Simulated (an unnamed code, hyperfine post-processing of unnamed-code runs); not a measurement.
# Hyperfine shifts in LiCrP2HO7 from spin-polarised DFT, part 2 of 2

How far does Cr shift the 7Li, 31P and 1H resonances of LiCrP2HO7 at 298 K?

DFT, PBEsol+U, plane-wave PAW, default files, collinear spin, scalar-relativistic.

So far. Step 2 (The ferromagnetic state): Spin density in the bc plane at fractional x = 0.196, with atoms of P and O and Li within 0.2 Å of it.

## (3) Reversing single moments

Above the ordering point the moments are not free: their couplings set the Weiss constant, which scales every shift. Reversing one ion measures these couplings, and shows at once how much of each shift that ion sends.

Contents of input.yaml:

```yaml
crystal:
  lattice:
    - [6.4395348841, 0.0, 0.0]
    - [-2.2571964409, 6.1895537338, 0.0]
    - [-0.9019612245, -0.5590603961, 6.9467086199]
  atoms:
    - { symbol: Cr, position: [0.1014184909, 0.7148807816, 0.3568910448], spin: -3.1 }
    - { symbol: Cr, position: [0.8985815091, 0.2851192184, 0.6431089552], spin: 3.1 }
    - { symbol: P, position: [0.7881451429, 0.2318699637, 0.1647985765] }
    - { symbol: P, position: [0.6494259335, 0.835190385, 0.3930123827] }
    - { symbol: P, position: [0.3505740665, 0.164809615, 0.6069876173] }
    - { symbol: P, position: [0.2118548571, 0.7681300363, 0.8352014235] }
    - { symbol: O, position: [0.6146123569, 0.3446758015, 0.0944176373] }
    - { symbol: O, position: [0.1170752343, 0.8498672003, -0.0047152485] }
    - { symbol: O, position: [0.6321436491, 0.0260411038, 0.2563548386] }
    - { symbol: O, position: [0.7788439822, 0.7137282261, 0.2954237145] }
    - { symbol: O, position: [0.9682672802, 0.3811157354, 0.3190921253] }
    - { symbol: O, position: [0.4094983716, 0.6944574939, 0.3947403012] }
    - { symbol: O, position: [0.2225203653, 0.0474647175, 0.4115249792] }
    - { symbol: O, position: [0.7774796347, 0.9525352825, 0.5884750208] }
    - { symbol: O, position: [0.5905016284, 0.3055425061, 0.6052596988] }
    - { symbol: O, position: [0.0317327198, 0.6188842646, 0.6809078747] }
    - { symbol: O, position: [0.2211560178, 0.2862717739, 0.7045762855] }
    - { symbol: O, position: [0.3678563509, 0.9739588962, 0.7436451614] }
    - { symbol: O, position: [0.8829247657, 0.1501327997, 1.0047152485] }
    - { symbol: O, position: [0.3853876431, 0.6553241985, 0.9055823627] }
    - { symbol: Li, position: [0.1964303343, 0.1282472453, 0.1418127165] }
    - { symbol: Li, position: [0.8035696657, 0.8717527547, 0.8581872835] }
    - { symbol: H, position: [0.6597005012, 0.4934228989, 0.1721110825] }
    - { symbol: H, position: [0.3402994988, 0.5065771011, 0.8278889175] }
magnetization:
  spin_polarized: true
kpoints:
  mp_grid: { grid: [4, 4, 4] }
scf:
  lower_state_search: "off"
  occupations: { method: fermi_dirac, width: 0.02 }
hamiltonian:
  xc: pbesol
  hubbard: [{ species: Cr, l: d, u_eff: 2.5 }]
output:
  efg:
    contact_densities: true
    quadrupole_moments_barn: { Cr: -0.15, O: -0.02558, Li: -0.0401, H: 0.00285783 }
  forces: false
```

Command:

```
$ dft run input.yaml --threads 4 --pin off --max-ram 16384MiB --backend cpu --events-out ev --progress --plain --runs-dir out
```

What it wrote:

```text
[a pick of lines, long numbers rounded; other set-up, energy and force rows are left out]
[...]
atom   1  Cr V_zz =    -3.634906   η = 0.2428   by run symmetry: allowed   C_q = +13.1837 MHz
[...]
atom   2  Cr V_zz =    -3.634909   η = 0.2428   by run symmetry: allowed   C_q = +13.1838 MHz
[...]
atom   3  P  V_zz =    -4.479844   η = 0.8933   by run symmetry: allowed
[...]
atom   4  P  V_zz =    +6.377434   η = 0.3375   by run symmetry: allowed
[...]
atom   5  P  V_zz =    +6.377437   η = 0.3375   by run symmetry: allowed
[...]
atom   6  P  V_zz =    -4.479845   η = 0.8933   by run symmetry: allowed
[...]
atom   7  O  V_zz =   +10.924969   η = 0.7980   by run symmetry: allowed   C_q = -6.7573 MHz
[...]
atom   8  O  V_zz =    +8.022212   η = 0.2134   by run symmetry: allowed   C_q = -4.9619 MHz
[...]
atom   9  O  V_zz =   +13.628525   η = 0.3526   by run symmetry: allowed   C_q = -8.4295 MHz
[...]
atom  14  O  V_zz =    +9.419122   η = 0.5307   by run symmetry: allowed   C_q = -5.8259 MHz
[...]
atom  15  O  V_zz =    +9.599000   η = 0.1935   by run symmetry: allowed   C_q = -5.9372 MHz
[...]
atom  16  O  V_zz =    +8.389567   η = 0.5445   by run symmetry: allowed   C_q = -5.1891 MHz
[...]
atom  17  O  V_zz =    +9.326419   η = 0.4051   by run symmetry: allowed   C_q = -5.7686 MHz
[...]
atom  18  O  V_zz =   +13.628530   η = 0.3526   by run symmetry: allowed   C_q = -8.4295 MHz
[...]
atom  19  O  V_zz =    +8.022209   η = 0.2134   by run symmetry: allowed   C_q = -4.9619 MHz
[...]
atom  20  O  V_zz =   +10.924974   η = 0.7980   by run symmetry: allowed   C_q = -6.7573 MHz
[...]
atom  21  Li V_zz =    +0.159833   η = 0.9075   by run symmetry: allowed   C_q = -0.1550 MHz
[...]
atom  22  Li V_zz =    +0.159833   η = 0.9076   by run symmetry: allowed   C_q = -0.1550 MHz
[...]
atom  23  H  V_zz =    +2.050026   η = 0.1651   by run symmetry: allowed   C_q = +0.1417 MHz
[...]
atom  24  H  V_zz =    +2.050018   η = 0.1651   by run symmetry: allowed   C_q = +0.1417 MHz
[...]
Occupation matrices written to <dir>
```

Run time: 78 s. Hardware: 4 threads of Arm Neoverse V1, shared host; peak memory 2 GiB; 5.1 min of CPU time.

The parallel state has -17958.0585 eV at zero smearing. Each flip reverses one ion with all its periodic images. It gives an energy and, by half the change of the contact field, the share of that set of ions in each shift at 298 K (ppm; atoms of one site can get unlike shares):

```csv
atom reversed,energy (eV),change (meV),Li,P(1),P(2),H,O(1),O(2),O(3)
Cr1,-17958.0617,-3.2,35,2930 / 3790,4130 / 6410,1.4 / 27,349 / 379,287 / 12400,757 / 1040
```

In mean-field theory Θ = ΔE (S + 1) / (6 S k_B): Θ = -9 K. Couplings between an ion and its own images are missing, but in this cell they lie beyond the nearest magnetic neighbours. Θ = 0 is used for the shifts.

## (4) Other levels of theory

Spin transfer to the ligands hangs on how far the functional delocalises the open shell, so other levels show how much the fields depend on it.

Contact fields (T) with all moments parallel; times on 4 threads of Arm Neoverse V1, shared host. Each level takes the cutoff that its files ask for.

```
              level  moment (μB)     time       Li  P(1)  P(2)        H   O(1)  O(2)
PBEsol +U Cr 2.5 eV         8.00     68 s   0.0155  1.49  2.34  0.00625  0.162  2.82
   LDA +U Cr 4.5 eV         8.00     60 s   0.0102  1.19  1.89  0.00594  0.123  2.27
r2SCAN +U Cr 2.5 eV         8.00  1.9 min  0.00241  1.32  2.19  0.00703  0.131  2.97
```

## (5) Scaling to the paramagnet

The shift is δ = B · g μB (S + 1) / (3 k_B (T − Θ)) with g = 2; at 298 K and Θ = 0 K one tesla gives 4508 ppm. The anisotropy is a sum over point dipoles on the Cr ions, scaled alike; on atoms bound to Cr, spin in their own p shell adds an anisotropy that this leaves out.

```
site  nucleus  δ_iso (ppm)  with the calculated Θ  reduced anisotropy (ppm)  asymmetry
  Li      7Li           70                     68                       986       0.45
P(1)      31P         6720                   6520                       994       0.96
P(2)      31P        10500                  10200                     -1300       0.69
   H       1H           28                     27                      1280       0.25
O(1)      17O          728                    707                      -617       0.91
O(2)      17O        12700                  12300                      1800       0.36
O(3)      17O         1800                   1750                       772       0.68
O(4)      17O        -5430                  -5270                      3710       0.06
O(5)      17O         9140                   8870                     -3070       0.94
O(6)      17O        -7550                  -7320                      4250       0.13
O(7)      17O        -4750                  -4610                      3770       0.25
```

The reduced anisotropy is δ_zz − δ_iso, with zz the principal value farthest from δ_iso. The Weiss constant adds its own doubt: exchange couplings from semilocal functionals with a U can miss even their sign, and a Θ lower by 100 K would lower every shift by 25 %.

7Li MAS at 4.7 T (77.8 MHz), 60 kHz, 298 K; contact and dipolar shift alone, no orbital or quadrupolar part; lines under 1.5 % of the strongest are left out. NMR lines, with heights relative to the strongest:

| position (ppm) | label | intensity |
| --- | --- | --- |
| -701.6 | Li -1 | 14 |
| 69.9 | Li centre | 100 |
| 841.3 | Li +1 | 11 |
| 1612.7 | Li +2 | 2.9 |

31P MAS at 4.7 T (81.1 MHz), 60 kHz, 298 K; contact and dipolar shift alone, no orbital or quadrupolar part; lines under 1.5 % of the strongest are left out. Lines of the NMR spectrum (strongest = 100):

```
position (ppm)        label  intensity
        5239.6      P(1) -2        3.1
        5979.6      P(1) -1         18
        6719.5  P(1) centre        100
        7459.5      P(1) +1         17
        8199.5      P(1) +2        3.3
        9058.7      P(2) -2        6.2
        9798.7      P(2) -1         21
       10538.7  P(2) centre         84
       11278.7      P(2) +1         26
       12018.7      P(2) +2        3.8
```

## (6) Results

```
spin of Cr                                   : 2.00
Weiss constant, mean field (rough, not used) : -9 K
7Li contact shift at 298 K, Θ = 0 K          : 70 ppm
31P contact shift at 298 K, Θ = 0 K          : 6720, 10500 ppm
1H contact shift at 298 K, Θ = 0 K           : 28 ppm
17O contact shift at 298 K, Θ = 0 K          : 728, 12700, 1800, -5430, 9140, -7550, -4750 ppm
```

**Reading.** At 298 K the Cr moments shift 7Li on Li by 70 ppm, 31P on P(1) by 6720 ppm, 31P on P(2) by 10500 ppm, 1H on H by 28 ppm, 17O on O(1) by 728 ppm and 17O on O(2) by 12700 ppm, scaled with a pure Curie law. No measured Weiss constant is at hand, and the one from single flips is too rough to scale with, so the shifts are given for a pure Curie law; each 30 K of Θ would move them by about 10 %. The calculated Θ of -9 K would multiply them by 0.97. Over the levels shown that keep the moment, the field at Li runs from 0.00241 T (r2SCAN +U Cr 2.5 eV) to 0.0155 T (PBEsol +U Cr 2.5 eV). 1 further run of this session (trial settings, or flips that did not finish) is not shown. All this holds only well above the ordering temperature and the strongest exchange, neither of which is computed. The orbital (chemical) shift and the pseudocontact shift from g anisotropy are not included. For anions bound to the magnetic ion the point-dipole anisotropy lacks the spin in their own p orbitals, and their lines are broad and relax fast. The dipole sum is for a spherical crystallite; bulk susceptibility, which broadens real lines, and quadrupolar couplings are left out.

[Logs are printed without paths, hosts, clocks, repeated set-up lines and the standing remarks that a program may print on its own settings, such as how far it seeks lower states.]

[Hosts, paths, dates, database ids (printed as entryN), source tags and the programs' standing remarks are cut or masked in the printed files.]
